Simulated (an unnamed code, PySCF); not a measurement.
AlF, SMILES [F][Al] (connectivity only; charge and spin as stated), neutral, multiplicity 1. Atoms are numbered in the order given.

```xyz
2

Al     0.0000     0.0000    -0.6823
F      0.0000     0.0000     0.9830
```

The structure is a stationary point at PBE0-D3(BJ)/def2-TZVPD.

Two levels are set side by side: PBE-D3(BJ)/def2-TZVPD (unnamed code) and PBE0-D3(BJ)/def2-TZVPD (unnamed code). Each level has its own optimised geometry; the coordinates shown are those of the second. Frequencies come from the Hessian of PySCF at each geometry. Differences are taken from unrounded values.

| quantity | PBE0-D3(BJ) | PBE-D3(BJ) | PBE-D3(BJ) minus PBE0-D3(BJ) |
|---|---|---|---|
| bond Al1–F2 (Å) | 1.665 | 1.686 | 0.021 |
| highest harmonic wavenumber (cm⁻¹) | 781 | 742 | -39 |
| mean harmonic wavenumber (cm⁻¹) | 781 | 742 | -39 |
| zero-point energy (kcal/mol) | 1.12 | 1.06 | -0.06 |
